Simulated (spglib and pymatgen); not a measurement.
## Ba2HoCu3O7: a form to analyse

The cell below is in an arbitrary setting: basis, origin, orientation and order of atoms are not standard.

```cif
data_Ba2Cu3HoO7
_chemical_formula_sum 'Ba2 Cu3 Ho1 O7'
_space_group_name_H-M_alt 'P 1'
_space_group_IT_number 1
_cell_length_a 11.79119
_cell_length_b 3.83673
_cell_length_c 12.42551
_cell_angle_alpha 90.000
_cell_angle_beta 161.613
_cell_angle_gamma 90.000
loop_
_space_group_symop_operation_xyz
  'x, y, z'
loop_
_atom_site_label
_atom_site_type_symbol
_atom_site_fract_x
_atom_site_fract_y
_atom_site_fract_z
_atom_site_occupancy
Ba1 Ba 0.24498 0.98994 0.45855 1
Ba2 Ba 0.88230 0.98994 0.45855 1
Cu1 Cu 0.20900 0.48994 0.95855 1
Cu2 Cu 0.56364 0.48994 0.95855 1
Cu3 Cu 0.91828 0.48994 0.95855 1
Ho1 Ho 0.56364 0.98994 0.45855 1
O1 O 0.06364 0.48994 0.45855 1
O2 O 0.72332 0.48994 0.95855 1
O3 O 0.94445 0.98994 0.95855 1
O4 O 0.44328 0.48994 0.45855 1
O5 O 0.40396 0.48994 0.95855 1
O6 O 0.18283 0.98994 0.95855 1
O7 O 0.68400 0.48994 0.45855 1
```

Problem. Determine the space group and list the independent atoms.

Solution. Orthorhombic, point group mmm, Pearson symbol oP13; the primitive cell holds 13 atoms. Sites, in one of the equivalent choices of origin:

Space group Pmmm (No. 47); a = 3.837 Å, b = 3.919 Å, c = 11.791 Å, α = 90.00°, β = 90.00°, γ = 90.00°

```
atom  site  symmetry       x       y       z
----  ----  --------  ------  ------  ------
Ba      2t       mm2  0.5000  0.5000  0.1813
Ho      1h       mmm  0.5000  0.5000  0.5000
Cu      2q       mm2  0.0000  0.0000  0.3546
Cu      1a       mmm  0.0000  0.0000  0.0000
O       1e       mmm  0.0000  0.5000  0.0000
O       2s       mm2  0.5000  0.0000  0.3808
O       2r       mm2  0.0000  0.5000  0.3796
O       2q       mm2  0.0000  0.0000  0.1597
```

Structure: Materials Project mp-6616, relaxed with DFT. By spglib and pymatgen, symprec 0.01 Å.
